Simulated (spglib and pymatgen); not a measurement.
Space group P6₃/mcm (No. 193); a = b = 8.5576 Å, c = 5.9886 Å, α = β = 90.00°, γ = 120.00°

```json
[
 {"atom": "Zr", "site": "4d", "symmetry": "3.2", "x": "0.3333", "y": "0.6667", "z": "0.0000"},
 {"atom": "Zr", "site": "6g", "symmetry": "m2m", "x": "0.2522", "y": "0.2522", "z": "0.2500"},
 {"atom": "Sn", "site": "6g", "symmetry": "m2m", "x": "0.6005", "y": "0.6005", "z": "0.2500"},
 {"atom": "S", "site": "2b", "symmetry": "-3.m", "x": "0.0000", "y": "0.0000", "z": "0.0000"}
]
```

**Question.** Expand the sites to the full conventional cell.

**Answer.** 18 atoms, in fractional coordinates:

```
atom       x       y       z
----  ------  ------  ------
Zr    0.3333  0.6667  0.0000
Zr    0.3333  0.6667  0.5000
Zr    0.6667  0.3333  0.0000
Zr    0.6667  0.3333  0.5000
Zr    0.0000  0.2522  0.7500
Zr    0.0000  0.7478  0.2500
Zr    0.2522  0.0000  0.7500
Zr    0.2522  0.2522  0.2500
Zr    0.7478  0.0000  0.2500
Zr    0.7478  0.7478  0.7500
Sn    0.0000  0.3995  0.2500
Sn    0.0000  0.6005  0.7500
Sn    0.3995  0.0000  0.2500
Sn    0.3995  0.3995  0.7500
Sn    0.6005  0.0000  0.7500
Sn    0.6005  0.6005  0.2500
S     0.0000  0.0000  0.0000
S     0.0000  0.0000  0.5000
```

The structure is the DFT-relaxed one (GGA, GGA+U or r2SCAN) of Materials Project entry mp-1189510. By spglib and pymatgen, symprec 0.01 Å.
